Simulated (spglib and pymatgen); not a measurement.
Simulated powder pattern, Cu Kα, λ = 1.54184 Å (kinematic, ideal powder, no thermal factors, no anomalous dispersion; the 14 strongest lines at most, above 1 %, up to 2θ = 90°):

```
2θ (°)  I/Imax (%)
------  ----------
22.81          4.5
32.48          100
40.07          1.6
46.60           18
52.49          2.3
57.95           39
68.03           12
72.79          1.2
77.43           17
86.49          4.4
```

Q: Which structure gives this pattern?
(A) LaBr2, P6₃/mmc (No. 194), a = b = 4.1369 Å, c = 15.2666 Å, α = β = 90.00°, γ = 120.00°
(B) LaHg, Pm-3m (No. 221), a = b = c = 3.8979 Å, α = β = γ = 90.00°
(C) LaHg2, P-3m1 (No. 164), a = b = 5.1568 Å, c = 3.5101 Å, α = β = 90.00°, γ = 120.00°
(D) La2O3, P-3m1 (No. 164), a = b = 3.9308 Å, c = 6.1120 Å, α = β = 90.00°, γ = 120.00°

A: B, LaHg, Pm-3m (No. 221), a = b = c = 3.8979 Å, α = β = γ = 90.00°

Other candidates: La2O3, DFT-relaxed, Materials Project mp-1968; LaHg2, DFT-relaxed, Materials Project mp-1062935; LaBr2, DFT-relaxed, Materials Project mp-28572.

Coordinates from mp-734 of the Materials Project (computed, not measured). Analysis: spglib and pymatgen, 0.01 Å.
